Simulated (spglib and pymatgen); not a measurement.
A powder of Pr(PPt)$_{2}$ is tetragonal.

Simulated powder pattern, Co Kα, λ = 1.79026 Å (kinematic, ideal powder, no thermal factors, no anomalous dispersion; the 18 strongest lines at most, above 1 %, up to 2θ = 90°):

| 2θ (°) | I/Imax (%) |
|---|---|
| 21.48 | 13 |
| 32.46 | 21 |
| 34.22 | 13 |
| 35.95 | 100 |
| 36.39 | 83 |
| 40.76 | 96 |
| 45.51 | 40 |
| 49.17 | 86 |
| 56.69 | 29 |
| 60.16 | 16 |
| 62.69 | 37 |
| 69.23 | 24 |
| 72.08 | 29 |
| 77.30 | 16 |
| 78.35 | 26 |
| 83.27 | 21 |
| 86.27 | 25 |
| 87.59 | 12 |

Q: What lattice and cell parameters give these lines?

A: Centring I, a = b = 4.3032 Å, c = 19.2149 Å, α = β = γ = 90.00°. Lines: 21.48° (004), 32.46° (006), 34.22° (110), 35.95° (112), 36.39° (105), 40.76° (114), 45.51° (107), 49.17° (200), 56.69° (118), 60.16° (206), 62.69° (215), 69.23° (217), 72.08° (220), 77.30° (2 0 10), 78.35° (1 1 12), 83.27° (312), 86.27° (314), 87.59° (2 1 11). The structure behind the pattern has space group I4/mmm (No. 139); the lines alone need not fix it.

Structure: Materials Project mp-1205688, relaxed with DFT. (spglib and pymatgen; tolerance 0.01 Å.)
